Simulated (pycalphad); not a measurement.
**Effect of Al content in Sn-Al**

All values are pycalphad results on the COST 507 light-alloy database (1999) (1 atm), not direct measurements. The data set is of 1999 and partly superseded. Phase fractions are per mole of atoms.

```tsv
alloy	liquidus (°C)	first solid	solidus (°C)	phases at 77 °C
Sn-0.5346Al (wt.%)	242	FCC_A1	229	BCT_A5 0.98, FCC_A1 0.02
Sn-0.7171Al (wt.%)	266	FCC_A1	229	BCT_A5 0.97, FCC_A1 0.03
Sn-1.47Al (wt.%)	331	FCC_A1	229	BCT_A5 0.94, FCC_A1 0.06
```

FCC_A1 is fcc; BCT_A5 is bct (Sn).
